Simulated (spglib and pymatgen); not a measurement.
This cell was written in a non-standard basis with a shifted origin.

```yaml
crystal:
  lattice:
    - [10.18584, -1.85457, 0.00000]
    - [20.37169, 0.00000, 0.00000]
    - [-6.82233, 3.70914, 10.75202]
  atoms:
    - { symbol: Cr, position: [0.24622, 0.03928, 0.22208] }
    - { symbol: Cr, position: [0.02262, 0.81548, 0.11028] }
    - { symbol: Cr, position: [0.46982, 0.26308, 0.33388] }
    - { symbol: Cr, position: [0.79042, 0.28208, 0.49418] }
    - { symbol: Cr, position: [0.24622, 0.53928, 0.72208] }
    - { symbol: Cr, position: [0.70202, 0.79648, 0.94998] }
    - { symbol: Se, position: [0.45922, 0.85618, 0.32858] }
    - { symbol: Se, position: [0.54742, 0.96728, 0.87268] }
    - { symbol: Se, position: [0.08362, 0.71188, 0.64078] }
    - { symbol: Se, position: [0.03322, 0.22238, 0.11558] }
    - { symbol: Se, position: [0.93862, 0.61168, 0.06828] }
    - { symbol: Se, position: [0.55382, 0.46688, 0.37588] }
    - { symbol: Se, position: [0.94502, 0.11128, 0.57148] }
    - { symbol: Se, position: [0.40882, 0.36668, 0.80338] }
    - { symbol: Se, position: [0.48602, 0.67368, 0.34198] }
    - { symbol: Se, position: [0.00642, 0.40488, 0.10218] }
    - { symbol: Tl, position: [0.90222, 0.95058, 0.55008] }
    - { symbol: Tl, position: [0.59022, 0.12798, 0.89408] }
```

Problem. What is the symmetry of this crystal? Give space group, standard cell and sites.

Solution. Monoclinic, point group 2/m, Pearson symbol mS36; the primitive cell holds 18 atoms. Sites, in one of the equivalent choices of origin:

Space group C2/m (No. 12); a = 20.372 Å, b = 3.709 Å, c = 12.734 Å, α = 90.00°, β = 122.40°, γ = 90.00°

```
atom  site  symmetry       x       y       z
----  ----  --------  ------  ------  ------
Cr      2b       2/m  0.0000  0.5000  0.0000
Cr      2d       2/m  0.0000  0.5000  0.5000
Cr      4i         m  0.1644  0.0000  0.3882
Cr      4i         m  0.0149  0.0000  0.7721
Tl      4i         m  0.2607  0.0000  0.1720
Se      4i         m  0.0786  0.0000  0.1506
Se      4i         m  0.4087  0.0000  0.0813
Se      4i         m  0.0766  0.5000  0.3935
Se      4i         m  0.2543  0.0000  0.6199
Se      4i         m  0.0814  0.0000  0.6538
```

Coordinates from mp-1190043 of the Materials Project (computed, not measured). Worked out with spglib and pymatgen to 0.01 Å.
